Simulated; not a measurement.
## Sensitivity of the G0W0 gap of TeWO (2H monolayer (Janus))

A base run on TeWO (2H monolayer (Janus)), then changed inputs.

Program: an electronic-structure code. Level of theory: G0W0 on PBE, plane waves, PAW; PAW set soft_1. Results are calculated unless marked as measured.

## Step 1: Starting point

The cell holds 3 atoms: 1 W, 1 O and 1 Te. Its edges and angles: a = 3.187 Å, b = 3.187 Å, c = 29.300 Å, α = 90.0°, β = 90.0°, γ = 120.0°. Vacuum lies along c.

The structure was relaxed with PBE. The runs that relaxed it are not among those shown. Spin-orbit coupling is left out unless a step names it. The Coulomb interaction is cut off across the vacuum.

## Step 2: The base run: 6×6×1 mesh, 232 empty bands, screening to 54 eV, PAW set soft_1 files

Now the one-shot GW correction: screening in the RPA, then the self-energy of the levels asked for. This step takes PAW set soft_1 files.

input.yaml reads:

```yaml
crystal:
  lattice:
    - [3.1874273731, 0.0, 0.0]
    - [-1.5937136866, 2.7603930778, 0.0]
    - [0.0, 0.0, 29.3]
  atoms:
    - { symbol: W, position: [0.3333333333, 0.6666666667, 0.5153992336] }
    - { symbol: O, position: [0.6666666667, 0.3333333333, 0.5520064464] }
    - { symbol: Te, position: [0.6666666667, 0.3333333333, 0.4479935536] }
  periodic: [true, true, false]
kpoints:
  mp_grid: { grid: [6, 6, 1] }
hamiltonian:
  xc: pbe
  pseudopotentials: { kind: paw, paw: { folder: soft_1 } }
scf:
  occupations: { method: fixed }
gw:
  n_empty_bands: 232
  ecut_chi: 54.0
  qp_bands: [v2, c2]
  qp_kpoints: band_edges
  screening: { model: contour_deformation }
```

Started as:

```bash
> dft run input.yaml --threads 8 --pin off --max-ram 17510MiB --backend cpu --events-out ev --progress --plain --runs-dir out
```

Numbers of over 12 decimals in the logs are rounded to 6 here.

Output:

```text
Engine: dft, aarch64-unknown-linux-gnu
Pseudopotentials: kind: paw
Pseudopotential: W, paw, valence charge 14, recommended cutoff 420 eV (normal), soft_1/W.paw
Pseudopotential: O, paw, valence charge 6, recommended cutoff 420 eV (normal), soft_1/O.paw
Pseudopotential: Te, paw, valence charge 16, recommended cutoff 420 eV (normal), soft_1/Te.paw
Functional definition: PBE
  parameter kappa = 0.804
  parameter beta = 0.066725
  exchange = pbe_x(kappa = kappa, mu = beta*pi^2/3)
  correlation = pbe_c(beta = beta)
Crystal: 3 atoms, lattice volume = 257.798 Å³
Basis set: ecut = 420 eV, 5113 PW (Γ)
Bands: 22, of which v1, the nominal top of the filled ones, is band 18 counted from 1 (17 counted from 0)
Symmetry: 6 space group operations
Space group: P3m1 (ITA 156), of the structure as read, at distance tolerance 6.4e-5 Å
k-points: 7 of 36 (time reversal used)
Non-local potential: W, projectors of the file, l = 0: 3, l = 1: 2, l = 2: 2, l = 3: 1
Non-local potential: O, projectors of the file, l = 0: 2, l = 1: 2, l = 2: 1
Non-local potential: Te, projectors of the file, l = 0: 2, l = 1: 2, l = 2: 2, l = 3: 1
PAW form: soft (Blöchl's): semilocal exchange-correlation on the pseudo side does not see the compensation charge
PAW one-centre angular grid: W, 590 points (default); XC on 64 Gauss nodes
PAW one-centre angular grid: O, 110 points (default); XC on 64 Gauss nodes
PAW one-centre angular grid: Te, 590 points (default); XC on 64 Gauss nodes
Initial density: superposition of atomic densities (neutral atoms: chi_scale 0, normalization atom)
Initial wavefunctions: pseudopotential atomic-orbital guess
Functional: x = pbe(κ = 0.804, μ = 0.219515), c = pbe(β = 0.066725)
SCF iter   1: F=—  HF=-17934.594840 eV  |F-HF|=—  |Δ(HF+E_count)|=         —  Δρ=4.80e-2  dr2=1.10e1  ethr=3.10e-3  ⟨swp⟩=7.9  Hψ=912  notcnv=0  defer=14
preconditioner: auto → Resta (q_TF=auto, 1.965 Å⁻¹)  ε∞=2.3  [insulator: Δε(μ)=1.801 eV  Ē_g=8.181 eV  n_scr=18 (ndim 8)  ℏωp=9.3 eV  f_vac=0.764  ε∞_Penn≈2.3  vacuum switching on, ρ_ref=4.9e-3 e/Å³]
SCF iter   2: F=—  HF=-17935.360696 eV  |F-HF|=—  |Δ(HF+E_count)|=   7.66e-1  Δρ=6.85e-2  dr2=5.04e1  ethr=3.10e-3  ⟨swp⟩=6.4  Hψ=558  notcnv=0  defer=12  recentre
SCF iter   3: F=—  HF=-17933.265162 eV  |F-HF|=—  |Δ(HF+E_count)|=    2.10e0  Δρ=2.22e-2  dr2=4.15e0  ethr=3.10e-3  ⟨swp⟩=6.1  Hψ=523  notcnv=0  defer=13
SCF iter   4: F=—  HF=-17932.778115 eV  |F-HF|=—  |Δ(HF+E_count)|=   4.87e-1  Δρ=7.84e-3  dr2=2.15e-1  ethr=3.10e-3  ⟨swp⟩=3.4  Hψ=292  notcnv=0  defer=12
SCF iter   5: F=—  HF=-17932.774831 eV  |F-HF|=—  |Δ(HF+E_count)|=   3.28e-3  Δρ=7.22e-3  dr2=1.79e-1  ethr=5.96e-4  ⟨swp⟩=3.7  Hψ=384  notcnv=0  defer=13
[...]
NSCF: frozen V_eff on 7 k-points
G₀W₀ screening: q 1/7
[... further progress lines ...]
SCF converged after 12 iterations
Free energy (F): -17932.751478 eV
Harris-Foulkes:  -17932.751478 eV  (|F-HF|=1.44e-8)
Internal energy: -17932.751478 eV  (E = F + TS)
E sigma→0 (E₀):  -17932.751478 eV
Fermi energy:    -4.596465 eV
--- Per-component energies (eV) ---
  E_band       = -1048.836902
  E_kinetic    = 760.868183
  E_local      = -80082.742261  (includes V_loc(G=0)·N_el)
  E_nonlocal   = 93.847900
  E_hartree    = 39602.088411
  E_xc         = -460.875362
  E_vxc        = -423.579314  (∫ρ·V_xc dr)
  E_paw        = -13411.548821  (= ΣΔE_a)
  E_vpaw       = -601.405535  (= ΣTr[D̂ρ^β])
  E_aug_tail   = 0.000963  (compensation charges beyond the density's cutoff)
  E_ewald      = 35565.609510
  E_smearing   = -0.000000  (= −TS)
  E_closure    = 0.000000  (closes the sum)
  Σ components = -17932.751478   (vs F -17932.751478, Δ=0.00e0)
--- Band table (eV; the first three rows and the last of 7) ---
  k-point 0: bands = [... 14 lower, -8.9977, -5.7465, -5.7465, -4.5965, -2.4538 (-2.4537°), -2.4538 (-2.4537°), -2.2976, -1.2122]
  k-point 1: bands = [... 14 lower, -8.5805, -6.9283, -6.0002, -5.0143, -2.8996, -2.3194 (-2.3194°), -2.2937, -1.6157]
  k-point 2: bands = [... 14 lower, -9.4904, -7.9588, -6.1239, -5.8750, -3.8354, -2.5833, -1.8634, -0.8539]
  k-point 6: bands = [... 14 lower, -9.4809, -9.2675, -7.4666, -5.8638, -3.8339, -3.0141, -1.4254, -0.9860]
  ° read free of the cell's end (the report's vacuum.weakly_bound_levels)
--- G₀W₀: contour deformation, 7 samples at zero and on the imaginary axis and 2 off it, 36 q-points, 232 empty bands' worth ---
  eigenvalues of the whole cell's RPA ε∞ on this k-mesh (on a slab, of 1 + 4πα/V) = 1.1634, 4.3348, 4.3348; static W/v taken at q = 0 is 0.448073
  bands read: the sum over 250 bands ends inside a degenerate multiplet in 1 slot, whose members it reads at an even weight; the widest, k=0: bands 250 to 251 (counted from 1) at 1/2 each
  gw.qp_kpoints: band_edges: 7 of 7 stored k-points solved, in 1 pass; an edge of the gap read off the rows below is read off those points alone
    ik  band        ε_KS         Σx   Σc(E_QP)       V_xc       Z   E_QP_lin       E_QP  E_QP is
     0    17     -5.7465   -20.4328     1.1398   -19.3643  0.7175    -5.6753    -5.6752  root
     0    18     -4.5965   -19.9953     1.3700   -18.7028  0.7129    -4.5191    -4.5189  root
     0    19     -2.4538   -16.4564    -3.8148   -21.1030  0.7113    -1.5893    -1.6221  root
     0    20     -2.4538   -16.4564    -3.8148   -21.1030  0.7113    -1.5893    -1.6221  root
     1    17     -6.0002   -19.7871     1.1358   -18.6793  0.7199    -5.9722    -5.9721  root
     1    18     -5.0143   -21.0443     1.6451   -19.4941  0.7085    -4.9197    -4.9194  root
     1    19     -2.8996   -13.6608    -3.4907   -17.8361  0.7249    -2.2050    -2.2151  root
     1    20     -2.3194   -16.2613    -3.7043   -20.7611  0.7069    -1.4935    -1.5240  root
[...]
6    17     -7.4666   -20.9071     2.9905   -17.7933  0.7052    -7.5904    -7.5900  root
     6    18     -5.8638   -18.4172     1.0250   -17.3658  0.7167    -5.8902    -5.8902  root
     6    19     -3.8339   -15.1495    -3.7380   -19.5400  0.7079    -3.1578    -3.1814  root
     6    20     -3.0141   -14.7984    -3.5079   -19.0251  0.7136    -2.2806    -2.2952  root
```

Run time: 42 s. Hardware: 8 threads of Arm Neoverse V1, shared host; peak memory 2.8 GiB; 5.1 min of CPU time.

Reading the cycles: dr2 is the Hartree energy of the density residual (eV), the measure of convergence; HF is the Harris–Foulkes estimate of the energy, which meets the free energy F at convergence.

Numbers from this step:

* bands summed: 250
* plane waves in the screening matrix: 197
* q-points in the mesh: 36
* G0W0 gap on the mesh: 1.243 eV
* k of the valence top: 0, 0, 0
* k of the conduction bottom: 0, -0.5, 0
* starting gap on the mesh: 0.7164 eV
* Z at the valence top: 0.7129
* Z at the conduction bottom: 0.7258
* least direct G0W0 gap on the computed points: 2.410 eV

The gap on the mesh goes from 0.72 eV to 1.24 eV, a correction of +0.53 eV. Between the two edge states, bare exchange in place of the xc potential would open the gap by 5.55 eV, and correlation takes back 5.03 eV.

## Step 3: Variant: frequency model

input.yaml: that of step 2 with these lines changed.

```diff
@@ -22,2 +22,2 @@
   qp_kpoints: band_edges
-  screening: { model: contour_deformation }
+  screening: { model: godby_needs }
```

Output:

```text
[...]
Crystal: 3 atoms, lattice volume = 257.798 Å³
Basis set: ecut = 420 eV, 5113 PW (Γ)
Bands: 22, of which v1, the nominal top of the filled ones, is band 18 counted from 1 (17 counted from 0)
[... 1 set-up line left out ...]
[...]
k-points: 7 of 36 (time reversal used)
[...]
SCF iter   1: F=—  HF=-17934.594840 eV  |F-HF|=—  |Δ(HF+E_count)|=         —  Δρ=4.80e-2  dr2=1.10e1  ethr=3.10e-3  ⟨swp⟩=7.9  Hψ=912  notcnv=0  defer=14
[...]
SCF iter  12: F=-17932.751478 eV  HF=-17932.751478 eV  |F-HF|=1.44e-8  |Δ(HF+E_count)|=   1.16e-8  Δρ=3.66e-6  dr2=2.18e-8  ethr=2.78e-10  ⟨swp⟩=3.3  Hψ=364  notcnv=0
SCF 1 converged in 12 iterations: F = -17932.751478 eV  dr2 = 2.18e-8
[...]
NSCF: frozen V_eff on 7 k-points
G₀W₀ screening: q 1/7
[... further progress lines ...]
SCF converged after 12 iterations
Free energy (F): -17932.751478 eV
[...]
Internal energy: -17932.751478 eV  (E = F + TS)
E sigma→0 (E₀):  -17932.751478 eV
Fermi energy:    -4.596465 eV
[...]
--- Band table (eV; the first three rows and the last of 7) ---
  k-point 0: bands = [... 14 lower, -8.9977, -5.7465, -5.7465, -4.5965, -2.4538 (-2.4537°), -2.4538 (-2.4537°), -2.2976, -1.2122]
  k-point 1: bands = [... 14 lower, -8.5805, -6.9283, -6.0002, -5.0143, -2.8996, -2.3194 (-2.3194°), -2.2937, -1.6157]
  k-point 2: bands = [... 14 lower, -9.4904, -7.9588, -6.1239, -5.8750, -3.8354, -2.5833, -1.8634, -0.8539]
  k-point 6: bands = [... 14 lower, -9.4809, -9.2675, -7.4666, -5.8638, -3.8339, -3.0141, -1.4254, -0.9860]
  ° read free of the cell's end (the report's vacuum.weakly_bound_levels)
--- G₀W₀: ω_p = 35.2612 eV, 36 q-points, 232 empty bands' worth ---
[...]
GN-PPA: 664458/1934605 pairs with Re ω̃² < 0 across q-mesh
[...]
0    17     -5.7465   -20.4328     1.0786   -19.3643  0.7882    -5.7365    -5.7365  root
     0    18     -4.5965   -19.9953     1.3519   -18.7028  0.7810    -4.5371    -4.5371  root
     0    19     -2.4538   -16.4564    -3.7065   -21.1030  0.7815    -1.5076    -1.5138  root
     0    20     -2.4538   -16.4564    -3.7065   -21.1030  0.7815    -1.5076    -1.5138  root
     1    17     -6.0002   -19.7871     1.0597   -18.6793  0.7905    -6.0483    -6.0483  root
     1    18     -5.0143   -21.0443     1.6208   -19.4941  0.7782    -4.9437    -4.9436  root
     1    19     -2.8996   -13.6608    -3.4225   -17.8361  0.7973    -2.1430    -2.1467  root
     1    20     -2.3194   -16.2613    -3.5724   -20.7611  0.7833    -1.3861    -1.3921  root
[...]
6    17     -7.4666   -20.9071     2.9269   -17.7933  0.7791    -7.6538    -7.6535  root
     6    18     -5.8638   -18.4172     0.9088   -17.3658  0.7879    -6.0065    -6.0064  root
     6    19     -3.8339   -15.1495    -3.6702   -19.5400  0.7874    -3.1101    -3.1136  root
     6    20     -3.0141   -14.7984    -3.4333   -19.0251  0.7888    -2.2163    -2.2206  root
```

Run time: 37 s. Hardware: 8 threads; peak memory 2.8 GiB.

The G0W0 gap on the mesh is 1.283 eV.

Against the base:

```csv
setting,base,variant
frequency model,contour deformation,plasmon pole
```

```csv
quantity,variant,base
starting gap on the mesh,0.716,0.716
G0W0 gap on the mesh,1.283,1.243
least direct G0W0 gap on the computed points,2.534,2.410
Z at the valence top,0.781,0.713
Z at the conduction bottom,0.794,0.726
```

## Step 4: Summary of results

* base: 1.24 eV, 42 s
* frequency model: 1.28 eV, 37 s

In words: Frequency model: the gap moves by +0.04 eV. All runs here use a coarse mesh and modest cutoffs; they test settings and are not final values. The mesh in the plane is coarse for a sheet; gap and any exciton binding can still move on denser ones. The many-body steps are scalar-relativistic: spin-orbit coupling is not in them.

[Paths, hosts, dates, memory and timing lines, banners, echoed tables and standing remarks are left out of the program output.]

[Logs are printed without paths, hosts, clocks, repeated set-up lines and the standing remarks that a program may print on its own settings, such as how far it seeks lower states.]

[Runs of the session that timed out or met a known fault of the program may be left out.]

[Cells called generated may have been cut or substituted from an entry of the Crystallography Open Database or the Materials Project.]

[Hosts, paths, dates, database ids (printed as entryN), source tags and the programs' standing remarks are cut or masked in the printed files.]
